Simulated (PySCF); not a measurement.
Gas-phase reaction: GeBr₂ + 2 GeH₄ ⇌ Br₂ + Ge₃H₈

Computed with PySCF and rigid-rotor harmonic-oscillator thermochemistry at 1 bar. † marks an energy on the PBE0/def2-TZVP geometry and frequencies; other levels use their own. 6-31G* has spherical d functions here. All species are closed-shell singlets. B3LYP is the form with VWN-RPA correlation. Br, Ge: all electrons, no relativistic terms. The harmonic model lacks anharmonicity and excited electronic states, which grow with temperature; levels with a mode under 35 cm⁻¹ are left out. Internal rotation in Ge₃H₈ is treated as a harmonic vibration of one conformer, which makes the entropy rough. Soft modes under 120 cm⁻¹ make the harmonic entropy rough for GeBr₂.

```json
[
 {"level": "B3LYP/6-31G*", "ΔE electronic, kJ": "171", "ΔH°(298 K), kJ": "176", "ΔS°(298 K), J/K": "-120", "ΔG°(2000 K), kJ": "371"},
 {"level": "PBE/def2-SVP", "ΔE electronic, kJ": "149", "ΔH°(298 K), kJ": "153", "ΔS°(298 K), J/K": "-119", "ΔG°(2000 K), kJ": "347"},
 {"level": "r2SCAN/def2-TZVP†", "ΔE electronic, kJ": "142", "ΔH°(298 K), kJ": "146", "ΔS°(298 K), J/K": "-122", "ΔG°(2000 K), kJ": "345"},
 {"level": "LDA/def2-TZVP†", "ΔE electronic, kJ": "112", "ΔH°(298 K), kJ": "116", "ΔS°(298 K), J/K": "-122", "ΔG°(2000 K), kJ": "315"},
 {"level": "ωB97X-V/def2-TZVP†", "ΔE electronic, kJ": "133", "ΔH°(298 K), kJ": "137", "ΔS°(298 K), J/K": "-122", "ΔG°(2000 K), kJ": "337"}
]
```
ΔH° is lowest at LDA/def2-TZVP† and highest at B3LYP/6-31G*. No reference value is set beside these.
